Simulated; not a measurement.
## TiAl$_{3}$ structure problem

A model phase of TiAl₃ is cubic.

Simulated powder pattern, Cu Kα, λ = 1.54184 Å (kinematic, ideal powder, no thermal factors, no anomalous dispersion; the 18 strongest lines at most, above 1 %, up to 2θ = 90°):

| 2θ (°) | I/Imax (%) |
|---|---|
| 24.10 | 6.7 |
| 27.90 | 3.5 |
| 39.87 | 100 |
| 47.13 | 2.8 |
| 57.65 | 16 |
| 72.39 | 31 |
| 85.98 | 9.7 |

Problem. Assign Miller indices and find the cell.

Solution. With 1/d² = (h² + k² + l²)/a², the values of sin²θ stand in the ratios 3 : 4 : 8 : 11 : 16 : 24 : 32. Centring F, a = b = c = 6.3957 Å, α = β = γ = 90.00°. Lines: 24.10° (111), 27.90° (200), 39.87° (220), 47.13° (311), 57.65° (400), 72.39° (422), 85.98° (440). The structure behind the pattern has space group Fm-3m (No. 225); the lines alone need not fix it.

The structure was relaxed: PBE, not spin-polarised, no dispersion term. These elements were put into this structure type; it need not be a real phase. Worked out with spglib and pymatgen to 0.01 Å.
